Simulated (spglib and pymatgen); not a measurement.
Simulated powder pattern, Cu Kα, λ = 1.54184 Å (kinematic, ideal powder, no thermal factors, no anomalous dispersion; the 14 strongest lines at most, above 1 %, up to 2θ = 90°):

| 2θ (°) | I/Imax (%) |
|---|---|
| 26.52 | 28 |
| 29.28 | 27 |
| 29.34 | 40 |
| 30.70 | 44 |
| 31.29 | 88 |
| 31.30 | 100 |
| 32.13 | 25 |
| 33.02 | 52 |
| 33.44 | 75 |
| 36.96 | 39 |
| 40.65 | 51 |
| 53.20 | 25 |
| 55.37 | 48 |
| 56.10 | 23 |

Task: Pick the candidate that matches the pattern.
A) La5Si5I3, C2/m (No. 12), a = 24.2195 Å, b = 4.2766 Å, c = 15.8578 Å, α = γ = 90.00°, β = 110.46°
B) La4Si4I3, C2/m (No. 12), a = 24.6384 Å, b = 4.2799 Å, c = 12.6379 Å, α = γ = 90.00°, β = 97.68°
C) La2InSi2, Pbam (No. 55), a = 7.7172 Å, b = 14.9365 Å, c = 4.4388 Å, α = β = γ = 90.00°
D) La2Si5Rh3, Ibam (No. 72), a = 10.0233 Å, b = 11.8928 Å, c = 5.8710 Å, α = β = γ = 90.00°

Result: C, La2InSi2, Pbam (No. 55), a = 7.7172 Å, b = 14.9365 Å, c = 4.4388 Å, α = β = γ = 90.00°

Other candidates: La5Si5I3, DFT-relaxed, Materials Project mp-570723; La4Si4I3, DFT-relaxed, Materials Project mp-582175; La2Si5Rh3, DFT-relaxed, Materials Project mp-8620.

The structure is the DFT-relaxed one (GGA, GGA+U or r2SCAN) of Materials Project entry mp-1105259. Worked out with spglib and pymatgen to 0.01 Å.
